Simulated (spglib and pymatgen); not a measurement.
Ce5Ge3C in P6₃/mcm

Space group P6₃/mcm (No. 193); a = 8.830 Å, b = 8.830 Å, c = 6.473 Å, α = 90.00°, β = 90.00°, γ = 120.00°

```tsv
atom	site	symmetry	x	y	z
Ce	4d	3.2	0.3333	0.6667	0.0000
Ce	6g	m2m	0.2251	0.2251	0.2500
Ge	6g	m2m	0.6018	0.6018	0.2500
C	2b	-3.m	0.0000	0.0000	0.0000
```

All Ce atoms are moved by 0.15 Å along [010], the rest is kept.

Problem. Give the symmetry of the changed crystal and its independent sites.

Solution. Orthorhombic, point group mm2 (order 4, from 24), Pearson symbol oS36. Sites in one of the equivalent settings:

Space group Amm2 (No. 38); a = 6.4729 Å, b = 15.2939 Å, c = 8.8299 Å, α = β = γ = 90.00°

```
atom  site  symmetry       x       y       z
----  ----  --------  ------  ------  ------
Ce      8f         1  0.2500  0.3333  0.0170
Ce      4e       m..  0.5000  0.3874  0.4044
Ce      4d       m..  0.0000  0.1126  0.1296
Ce      2a       mm2  0.0000  0.0000  0.7918
Ce      2b       mm2  0.5000  0.5000  0.7421
Ge      4e       m..  0.5000  0.1991  0.1991
Ge      4d       m..  0.0000  0.3009  0.3009
Ge      2a       mm2  0.0000  0.0000  0.3982
Ge      2b       mm2  0.5000  0.5000  0.1018
C       4c       .m.  0.2500  0.0000  0.0000
```

The structure is the DFT-relaxed one (GGA, GGA+U or r2SCAN) of Materials Project entry mp-1189506. Worked out with spglib and pymatgen to 0.01 Å.
